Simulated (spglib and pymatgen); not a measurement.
**Ga3Pt2 in P-3m1**

Space group P-3m1 (No. 164); a = 4.244 Å, b = 4.244 Å, c = 5.247 Å, α = 90.00°, β = 90.00°, γ = 120.00°

```tsv
atom	site	symmetry	x	y	z
Ga	1a	-3m.	0.0000	0.0000	0.0000
Ga	2d	3m.	0.6667	0.3333	0.3561
Pt	2d	3m.	0.3333	0.6667	0.1664
```

**Question.** List all atoms of the conventional cell.

**Answer.** 5 atoms, in fractional coordinates:

```tsv
atom	x	y	z
Ga	0.0000	0.0000	0.0000
Ga	0.3333	0.6667	0.6439
Ga	0.6667	0.3333	0.3561
Pt	0.3333	0.6667	0.1664
Pt	0.6667	0.3333	0.8336
```

Coordinates from mp-21400 of the Materials Project (computed, not measured). Worked out with spglib and pymatgen to 0.01 Å.
